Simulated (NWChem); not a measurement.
Molecule: C5H2F2; SMILES C#CC(F)(F)C#C

```xyz
9

C      2.2114     0.0000    -1.1572
C      1.2178     0.0000    -0.4703
C      0.0000     0.0000     0.3553
F      0.0000    -1.0869     1.1629
F      0.0000     1.0869     1.1629
C     -1.2178     0.0000    -0.4703
C     -2.2114     0.0000    -1.1572
H      3.0976     0.0000    -1.7665
H     -3.0976     0.0000    -1.7665
```
Atoms are numbered in this order, from 1.

All runs: NWChem. Pople sets run with spherical d functions. Medium grid unless said otherwise, to which SCAN and Minnesota functionals are sensitive. Coordinates come from a PBE0/def2-SVP optimisation. B3LYP is NWChem's, with the RPA form of VWN correlation.

### Question
Among these, which level gives the highest value of “orbital gap (eV)”?
(A) LDA (Slater exchange, PW92)/6-31G*
(B) MPW1K/6-31G*
(C) B3LYP/6-31G*
(D) LC-BLYP (range parameter 0.33 per bohr)/6-31G*

### Answer
D, LC-BLYP (range parameter 0.33 per bohr)/6-31G*. Values: LDA (Slater exchange, PW92)/6-31G* 5.55; B3LYP/6-31G* 7.46; MPW1K/6-31G* 9.59; LC-BLYP (range parameter 0.33 per bohr)/6-31G* 12.46
